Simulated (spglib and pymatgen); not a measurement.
Space group Fm-3c (No. 226); a = 10.1518 Å, b = 10.1518 Å, c = 10.1518 Å, α = 90.00°, β = 90.00°, γ = 90.00°

| atom | site | symmetry | x | y | z |
|---|---|---|---|---|---|
| Tm | 8a | 432 | 0.2500 | 0.2500 | 0.2500 |
| Be | 8b | m-3. | 0.0000 | 0.0000 | 0.0000 |
| Be | 96i | m.. | 0.0000 | 0.1140 | 0.1764 |

Primitive lattice vectors (Å):
```
0.0000  5.0759  5.0759
5.0759  0.0000  5.0759
5.0759  5.0759  0.0000
```

### Question
Give the reciprocal lattice vectors (with 2π) and the volume of the Brillouin zone.

### Answer
rows in 1/Å:
```
-0.6189   0.6189   0.6189
 0.6189  -0.6189   0.6189
 0.6189   0.6189  -0.6189
```

Zone volume 0.9483 Å⁻³.

### Question
Reduce the Γ-centred 4×4×4 Monkhorst–Pack mesh by symmetry and time reversal: how many points are left?

### Answer
8 of 64.

### Question
Which high-symmetry points and path would a band plot use?

### Answer
One answer among several that fit: the path of Hinuma et al. (seekpath, lattice type cF2): Γ–X, X–U, K–Γ, Γ–L, L–W, W–X.

```csv
point,k1,k2,k3
Γ,0.0000,0.0000,0.0000
X,0.5000,0.0000,0.5000
U,0.6250,0.2500,0.6250
K,0.3750,0.3750,0.7500
L,0.5000,0.5000,0.5000
W,0.5000,0.2500,0.7500
```

Structure: Materials Project mp-1193090, relaxed with DFT. Worked out with spglib and pymatgen to 0.01 Å.
